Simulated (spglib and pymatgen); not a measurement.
```yaml
crystal:
  lattice:
    - [6.93979, 0.00000, 0.00000]
    - [-3.46989, 6.01003, 0.00000]
    - [0.00000, 0.00000, 4.14515]
  atoms:
    - { symbol: Tm, position: [0.41932, 0.41932, 0.50000] }
    - { symbol: Tm, position: [0.00000, 0.58068, 0.50000] }
    - { symbol: Tm, position: [0.58068, 0.00000, 0.50000] }
    - { symbol: Si, position: [0.66667, 0.33333, 0.00000] }
    - { symbol: Si, position: [0.33333, 0.66667, 0.00000] }
    - { symbol: Si, position: [0.00000, 0.00000, 0.50000] }
    - { symbol: Ag, position: [0.74951, 0.74951, 0.00000] }
    - { symbol: Ag, position: [0.00000, 0.25049, 0.00000] }
    - { symbol: Ag, position: [0.25049, 0.00000, 0.00000] }
```

Q: Convert this structure to an XYZ file.

A: 
```xyz
9
Lattice="6.9398 0.0000 0.0000 -3.4699 6.0100 0.0000 0.0000 0.0000 4.1452" Properties=species:S:1:pos:R:3 pbc="T T T"
Tm     1.4550     2.5201     2.0726
Tm    -2.0149     3.4899     2.0726
Tm     4.0298     0.0000     2.0726
Si     3.4699     2.0033     0.0000
Si     0.0000     4.0067     0.0000
Si     0.0000     0.0000     2.0726
Ag     2.6007     4.5046     0.0000
Ag    -0.8692     1.5055     0.0000
Ag     1.7383     0.0000     0.0000
```

Structure: Materials Project mp-1079093, relaxed with DFT. Analysis: spglib and pymatgen, 0.01 Å.
